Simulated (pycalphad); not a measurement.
An equivalent pycalphad script:

```python
from pycalphad import Database, equilibrium, calculate, variables as v
import numpy as np
db = Database('COST507.tdb')
comps = ['AL', 'W', 'VA']
phases = ['AL12W', 'AL2W', 'AL4W', 'AL5W', 'AL77W23', 'AL7W3', 'BCC_A2', 'FCC_A1', 'LIQUID']
eq = equilibrium(db, comps, phases, {v.X('W'): 0.553, v.T: np.arange(3050, 499, -100), v.P: 101325, v.N: 1}, output=['HM', 'SM'])
```

CALPHAD calculation (pycalphad, COST 507 light-alloy database (1999)), 1 atm. No gas phase is included, though pure Al would boil below 3050 K. The data set is of 1999 and partly superseded. Amounts are mole fractions of atoms. Kinetics are ignored, which matters at the lower temperatures.

Results at three of the temperatures:

```
T = 2650.00 K, P = 101325 Pa, N = 1 mol of atoms
G = -187778 J/mol, H = 77275 J/mol, S = 100.02 J/(mol K)  (SER reference)
chemical potentials (J/mol): Al -198759, W -178902
phase             fraction      x(Al)       x(W)
LIQUID              0.6528     0.6550     0.3450
BCC_A2              0.3472     0.0558     0.9442
```

```
T = 1650.00 K, P = 101325 Pa, N = 1 mol of atoms
G = -95778 J/mol, H = 40932 J/mol, S = 82.85 J/(mol K)  (SER reference)
chemical potentials (J/mol): Al -99082, W -93107
phase             fraction      x(Al)       x(W)
AL2W                0.5830     0.6667     0.3333
BCC_A2              0.4170     0.1399     0.8601
```

```
T = 1050.00 K, P = 101325 Pa, N = 1 mol of atoms
G = -52605 J/mol, H = 14536 J/mol, S = 63.94 J/(mol K)  (SER reference)
chemical potentials (J/mol): Al -56744, W -49260
phase             fraction      x(Al)       x(W)
AL4W                0.5072     0.8000     0.2000
BCC_A2              0.4928     0.0836     0.9164
```

Changes of the phase set, refined by bisection:

| T (K) | phases above | phases below |
|---|---|---|
| 1925.6 | bcc + liquid | AL2W + bcc |
| 1602.6 | AL2W + bcc | AL7W3 + bcc |
| 1580.0 | AL7W3 + bcc | AL77W23 + bcc |
| 1571.0 | AL77W23 + bcc | AL4W + bcc |

Database names, with the compositions (at.%) that they take in these runs: AL2W: Al 67 W 33; AL4W: Al 80 W 20. BCC_A2 is bcc.
